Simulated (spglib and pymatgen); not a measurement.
**Li3YBi2 in P-3m1**

Space group P-3m1 (No. 164); a = b = 4.6380 Å, c = 7.3243 Å, α = β = 90.00°, γ = 120.00°

```tsv
atom	site	symmetry	x	y	z
Li	2d	3m.	0.6667	0.3333	0.3509
Li	1b	-3m.	0.0000	0.0000	0.5000
Y	1a	-3m.	0.0000	0.0000	0.0000
Bi	2d	3m.	0.3333	0.6667	0.2474
```

In a 2×2×2 supercell of the conventional cell, repeated periodically, the Li atom at (0.0000, 0.0000, 0.5000) of the first cell is replaced by Sc; no atom relaxes.

### Question
Which space group has the crystal after this change?

### Answer
Trigonal, point group -3m (order 12, from 12), Pearson symbol hP48. Geometry alone; nothing is said of energy. Sites in one of the equivalent settings:

Space group P-3m1 (No. 164); a = b = 9.276 Å, c = 14.649 Å, α = β = 90.00°, γ = 120.00°

```tsv
atom	site	symmetry	x	y	z
Li	6i	.m.	0.1667	0.3333	0.0745
Li	6i	.m.	0.3333	0.1667	0.4255
Li	2d	3m.	0.6667	0.3333	0.0745
Li	2d	3m.	0.3333	0.6667	0.4255
Sc	1a	-3m.	0.0000	0.0000	0.0000
Li	1b	-3m.	0.0000	0.0000	0.5000
Li	3e	.2/m.	0.0000	0.5000	0.0000
Li	3f	.2/m.	0.5000	0.5000	0.5000
Y	2c	3m.	0.0000	0.0000	0.2500
Y	6i	.m.	0.5000	0.5000	0.2500
Bi	6i	.m.	0.3333	0.1667	0.1263
Bi	6i	.m.	0.1667	0.3333	0.3737
Bi	2d	3m.	0.3333	0.6667	0.1263
Bi	2d	3m.	0.6667	0.3333	0.3737
```

Structure: Materials Project mp-1018782, relaxed with DFT. Analysis: spglib and pymatgen, 0.01 Å.
